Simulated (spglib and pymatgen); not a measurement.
Simulated powder pattern, Fe Kα, λ = 1.93735 Å (kinematic, ideal powder, no thermal factors, no anomalous dispersion; the 14 strongest lines at most, above 1 %, up to 2θ = 90°):

```
2θ (°)  I/Imax (%)
------  ----------
28.26          5.2
29.91          3.9
37.45           30
38.36          100
44.32           48
44.67          6.1
56.92          4.0
63.86           23
65.09           25
67.38          5.8
76.44           11
77.58           23
78.15           13
82.15           10
```

Q: Which structure gives this pattern?
(A) La6WO12, R-3, hexagonal axes (No. 148), a = b = 10.2974 Å, c = 9.9241 Å, α = β = 90.00°, γ = 120.00°
(B) Sb2WO6, P2₁ (No. 4), a = 5.5575 Å, b = 4.9745 Å, c = 9.2544 Å, α = γ = 90.00°, β = 96.47°
(C) Lu6WO12, R-3, hexagonal axes (No. 148), a = b = 9.5280 Å, c = 9.0521 Å, α = β = 90.00°, γ = 120.00°
(D) LuNiO3, P2₁/c (No. 14), a = 5.1352 Å, b = 5.5241 Å, c = 8.9789 Å, α = γ = 90.00°, β = 124.67°

A: C, Lu6WO12, R-3, hexagonal axes (No. 148), a = b = 9.5280 Å, c = 9.0521 Å, α = β = 90.00°, γ = 120.00°

Other candidates: Sb2WO6, DFT-relaxed, Materials Project mp-28918; LuNiO3, DFT-relaxed, Materials Project mp-1105866; La6WO12, DFT-relaxed, Materials Project mp-755135.

Structure: Materials Project mp-756479, relaxed with DFT. Worked out with spglib and pymatgen to 0.01 Å.
